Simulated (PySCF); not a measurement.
Gas-phase reaction: 2 HF + C3H4 (cyclic) ⇌ C2H5F + CHF

Method: PySCF energies plus ideal-gas RRHO corrections (1 bar). † marks an energy on the PBE0/def2-TZVP geometry and frequencies; other levels use their own. 6-31G* has spherical d functions here. All species are closed-shell singlets. B3LYP is the form with VWN-RPA correlation. CHF: computed as isolated molecules; such fragments, hydroxides, amides, oligomers or adducts are transient or little studied in the gas. The harmonic model lacks anharmonicity and excited electronic states, which grow with temperature; levels with a mode under 35 cm⁻¹ are left out. Internal rotation in C2H5F is treated as a harmonic vibration of one conformer, which makes the entropy rough.

ΔH° and ΔS° at 298 K: B3LYP/6-31G* 16 kJ, -104 J/K; B3LYP/def2-TZVP† 104 kJ, -103 J/K; BLYP/def2-TZVP† 104 kJ, -103 J/K.

Task: With the heat capacities included, give log10 K (1 bar) at 600, 1000, 1800, 2000, 2500 K from B3LYP/6-31G*, B3LYP/def2-TZVP†, BLYP/def2-TZVP†.

Result: 
```csv
T (K),B3LYP/6-31G*,B3LYP/def2-TZVP†,BLYP/def2-TZVP†
600,-7.0,-14.6,-14.6
1000,-6.6,-11.2,-11.2
1800,-6.3,-8.8,-8.8
2000,-6.3,-8.5,-8.5
2500,-6.2,-7.9,-7.9
```
